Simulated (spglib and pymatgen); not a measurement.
Simulated powder pattern, Cu Kα, λ = 1.54184 Å (kinematic, ideal powder, no thermal factors, no anomalous dispersion; the 14 strongest lines at most, above 1 %, up to 2θ = 90°):

| 2θ (°) | I/Imax (%) |
|---|---|
| 12.39 | 11 |
| 27.10 | 100 |
| 27.73 | 69 |
| 37.15 | 12 |
| 37.62 | 16 |
| 37.77 | 13 |
| 39.62 | 38 |
| 47.50 | 16 |
| 48.66 | 40 |
| 55.89 | 15 |
| 57.27 | 12 |
| 64.48 | 8.8 |
| 64.80 | 12 |
| 78.39 | 10 |

Q: To which candidate does the pattern belong?
(A) Cs2AgF4, Cmce (No. 64), a = 14.2906 Å, b = 6.4348 Å, c = 6.4345 Å, α = β = γ = 90.00°
(B) Cs2AgF6, Fm-3m (No. 225), a = b = c = 8.9839 Å, α = β = γ = 90.00°
(C) Cs2CaF4, I4/mmm (No. 139), a = b = 4.4985 Å, c = 14.8330 Å, α = β = γ = 90.00°
(D) CsAgF3, I4/mcm (No. 140), a = b = 6.3238 Å, c = 8.7433 Å, α = β = γ = 90.00°

A: A, Cs2AgF4, Cmce (No. 64), a = 14.2906 Å, b = 6.4348 Å, c = 6.4345 Å, α = β = γ = 90.00°

Other candidates: CsAgF3, DFT-relaxed, Materials Project mp-561920; Cs2AgF6, DFT-relaxed, Materials Project mp-1206546; Cs2CaF4, DFT-relaxed, Materials Project mp-15157.

Coordinates from mp-510565 of the Materials Project (computed, not measured). Worked out with spglib and pymatgen to 0.01 Å.
